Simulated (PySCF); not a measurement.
Gas-phase reaction: 2 NH₃ + 3 SiH + 3 SiH₃ ⇌ 2 trisilylamine

Computed with PySCF and rigid-rotor harmonic-oscillator thermochemistry at 1 bar. † marks an energy on the PBE0/def2-TZVP geometry and frequencies; other levels use their own. MP2 and CCSD(T) freeze the core. 6-31G* has spherical d functions here. Open shells (unrestricted): SiH (multiplicity 2, electronic degeneracy 4), SiH₃ (multiplicity 2); the rest are closed-shell singlets. Spin-orbit splitting is ignored; it lowers the true energy and changes the entropy of SiH. B3LYP is the form with VWN-RPA correlation. MP2 isn't extrapolated to the basis-set limit; its ΔH°(298 K) is -1725.6 kJ in def2-SVP and -1823.2 kJ in def2-TZVPP. CCSD(T) isn't extrapolated to the basis-set limit. The harmonic model lacks anharmonicity and excited electronic states, which grow with temperature; levels with a mode under 35 cm⁻¹ are left out. Internal rotation in trisilylamine is treated as a harmonic vibration of one conformer, which makes the entropy rough.

ΔH° and ΔS° at 298 K: B3LYP/def2-TZVP† -1656 kJ, -898 J/K; CCSD(T)/def2-SVP† -1645 kJ, -898 J/K; HF/6-31G* -1454 kJ, -917 J/K; MP2/def2-TZVPP† -1823 kJ, -898 J/K; PBE/def2-SVP -1659 kJ, -879 J/K; r2SCAN/def2-TZVP† -1759 kJ, -898 J/K.

### Question
With the heat capacities included, give log10 K (1 bar) at 500, 600, 800, 2000, 2500 K from B3LYP/def2-TZVP†, CCSD(T)/def2-SVP†, HF/6-31G*, MP2/def2-TZVPP†, PBE/def2-SVP, r2SCAN/def2-TZVP†.

### Answer
```csv
T (K),B3LYP/def2-TZVP†,CCSD(T)/def2-SVP†,HF/6-31G*,MP2/def2-TZVPP†,PBE/def2-SVP,r2SCAN/def2-TZVP†
500,126.0,125.0,103.9,143.5,127.5,136.8
600,97.3,96.4,78.6,111.9,98.7,106.3
800,61.6,60.9,47.2,72.5,62.9,68.3
2000,-1.0,-1.3,-7.6,3.4,0.3,1.7
2500,-8.8,-9.0,-14.4,-5.3,-7.5,-6.7
```
